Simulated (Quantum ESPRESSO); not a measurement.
The steps of a band-structure calculation for ZrO2 (Fm-3m, 3 atoms in the cell) with Quantum ESPRESSO.

Method: PBE, PseudoDojo stringent norm-conserving (PBE) pseudopotentials (plane waves; Quantum ESPRESSO).

Step 1 (scf):

```fortran
&CONTROL
   calculation = 'scf',
   prefix = 'ZrO2',
   outdir = './tmp/',
   pseudo_dir = './',
   tprnfor = .true.,
   tstress = .true.,
/
&SYSTEM
   ibrav = 2,
   celldm(1) = 9.809443591,
   nat = 3,
   ntyp = 2,
   ecutwfc = 95,
   occupations = 'smearing',
   smearing = 'gauss',
   degauss = 0.00147,
/
&ELECTRONS
   conv_thr = 1.0e-11,
/
ATOMIC_SPECIES
Zr    91.2240  Zr.upf
O     15.9990  O.upf
ATOMIC_POSITIONS {crystal}
Zr    0.000000000    0.000000000    0.000000000
O     0.250000000    0.250000000    0.250000000
O     0.750000000    0.750000000    0.750000000
K_POINTS {automatic}
9 9 9  0 0 0
```

Step 2 (bands):

```fortran
&CONTROL
   calculation = 'bands',
   prefix = 'ZrO2',
   outdir = './tmp/',
   pseudo_dir = './',
   verbosity = 'high',
/
&SYSTEM
   ibrav = 2,
   celldm(1) = 9.809443591,
   nat = 3,
   ntyp = 2,
   ecutwfc = 95,
   occupations = 'smearing',
   smearing = 'gauss',
   degauss = 0.00147,
   nbnd = 19,
/
&ELECTRONS
   conv_thr = 1.0e-11,
   startingwfc = 'random',
   diago_thr_init = 1.0d-6,
/
ATOMIC_SPECIES
Zr    91.2240  Zr.upf
O     15.9990  O.upf
ATOMIC_POSITIONS {crystal}
Zr    0.000000000    0.000000000    0.000000000
O     0.250000000    0.250000000    0.250000000
O     0.750000000    0.750000000    0.750000000
K_POINTS {crystal_b}
12
  0.00000000   0.00000000   0.00000000  12  ! G
  0.50000000   0.00000000   0.50000000   6  ! X
  0.50000000   0.25000000   0.75000000   4  ! W
  0.37500000   0.37500000   0.75000000  13  ! K
  0.00000000   0.00000000   0.00000000  10  ! G
  0.50000000   0.50000000   0.50000000   7  ! L
  0.62500000   0.25000000   0.62500000   4  ! U
  0.50000000   0.25000000   0.75000000   9  ! W
  0.50000000   0.50000000   0.50000000   7  ! L
  0.37500000   0.37500000   0.75000000   1  ! K
  0.62500000   0.25000000   0.62500000   4  ! U
  0.50000000   0.00000000   0.50000000   1  ! X
```

Step 3 (bands.x):

```fortran
&BANDS
   prefix = 'ZrO2',
   outdir = './tmp/',
   filband = 'bands.dat',
   lsym = .false.,
/
```

Output of bands (abridged):

```
     Atomic positions and unit cell read from directory:
     ./tmp/ZrO2.save/
     G-vector sticks info
     --------------------
     sticks:   dense  smooth     PW     G-vecs:    dense   smooth      PW
     Sum        1261    1261    361                29603    29603    4573

     bravais-lattice index     =            2
     lattice parameter (alat)  =       9.8094  a.u.
     unit-cell volume          =     235.9789 (a.u.)^3
   [... lines left out ...]
         3        O      tau(   3) = (  0.7500000  0.7500000  0.7500000  )

     number of k points=    78  Gaussian smearing, width (Ry)=  0.0015
                       cart. coord. in units 2pi/alat
        k(    1) = (   0.0000000   0.0000000   0.0000000), wk =   0.0256410
        k(    2) = (  -0.0833333   0.0000000   0.0000000), wk =   0.0256410
        k(    3) = (  -0.1666667   0.0000000   0.0000000), wk =   0.0256410
   [... 75 lines left out ...]

     Dense  grid:    29603 G-vectors     FFT dimensions: (  45,  45,  45)

     The potential is recalculated from file :
     ./tmp/ZrO2.save/charge-density

     Band Structure Calculation
     Davidson diagonalization with overlap

     ethr =  1.00E-06,  avg # of iterations = 23.6

     End of band structure calculation

          k = 0.0000 0.0000 0.0000 (  3695 PWs)   bands (ev):

   -37.0897 -14.9010 -14.9010 -14.9010  -6.5884  -4.2366   6.3924   6.3924
     6.3924  10.7750  10.7750  10.7750  14.4791  14.4791  17.4479  19.9468
    19.9468  19.9468  25.2399

          k =-0.0833 0.0000 0.0000 (  3703 PWs)   bands (ev):

   -37.0889 -14.9118 -14.9033 -14.9033  -6.5596  -4.2587   6.4108   6.4108
     6.4574  10.6220  10.7791  10.7791  14.4968  14.5464  17.5349  19.8866
    19.8866  19.9155  25.1844

   [... 76 blocks of this kind left out ...]
```

Output of bands.x (abridged):

```
     Reading xml data from directory:

     ./tmp/ZrO2.save/

     G-vector sticks info
     --------------------
     sticks:   dense  smooth     PW     G-vecs:    dense   smooth      PW
     Sum        1261    1261    361                29603    29603    4573

     Reading collected, re-writing distributed wavefunctions
     high-symmetry point:  0.0000 0.0000 0.0000   x coordinate   0.0000
     high-symmetry point: -1.0000 0.0000 0.0000   x coordinate   1.0000
     high-symmetry point: -1.0000 0.5000 0.0000   x coordinate   1.5000
     high-symmetry point: -0.7500 0.7500 0.0000   x coordinate   1.8536
     high-symmetry point:  0.0000 0.0000 0.0000   x coordinate   2.9142
     high-symmetry point: -0.5000 0.5000 0.5000   x coordinate   3.7802
     high-symmetry point: -1.0000 0.2500 0.2500   x coordinate   4.3926
     high-symmetry point: -1.0000 0.5000 0.0000   x coordinate   4.7462
     high-symmetry point: -0.5000 0.5000 0.5000   x coordinate   5.4533
     high-symmetry point: -0.7500 0.7500 0.0000   x coordinate   6.0656
     high-symmetry point: -1.0000 0.2500 0.2500   x coordinate   6.0656
     high-symmetry point: -1.0000 0.0000 0.0000   x coordinate   6.4192

     Plottable bands (eV) written to file bands.dat.gnu
     Bands written to file bands.dat

   JOB DONE.
```

The gap along the path is 3.19 eV.

The starting cell comes from a database of computed structures (which also holds hypothetical and non-ambient phases and stackings), without a prior relaxation at this level. Its lattice was rescaled by a random factor within 2.5 % of one.
